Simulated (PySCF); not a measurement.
Gas-phase reaction: 4 Al(CH₃)F₂ + C₂H₄ + 2 C₂H₆ ⇌ 4 AlH(CH₃)₂ + 2 CF₄

Method: PySCF energies plus ideal-gas RRHO corrections (1 bar). † marks an energy on the PBE0/def2-TZVP geometry and frequencies; other levels use their own. MP2 and CCSD(T) freeze the core. All species are closed-shell singlets. Al(CH₃)F₂, AlH(CH₃)₂: computed as isolated molecules; such fragments, hydroxides, amides, oligomers or adducts are transient or little studied in the gas. MP2 isn't extrapolated to the basis-set limit. CCSD(T) isn't extrapolated to the basis-set limit.

PBE0/def2-TZVP gives ΔH°(298 K) = 1496 kJ.

### Question
What do MP2/def2-SVP†, CCSD(T)/def2-TZVPP†, PBE0/def2-SVP† give?

### Answer
MP2/def2-SVP†: 1539 kJ; CCSD(T)/def2-TZVPP†: 1592 kJ; PBE0/def2-SVP†: 1345 kJ. For scale, ΔH°(298 K) is 1496 kJ at this level, 1536 kJ at ωB97M-V/def2-TZVP†, and runs from 1334 to 1656 kJ over the 19 levels computed († marks an energy on the PBE0/def2-TZVP geometry).
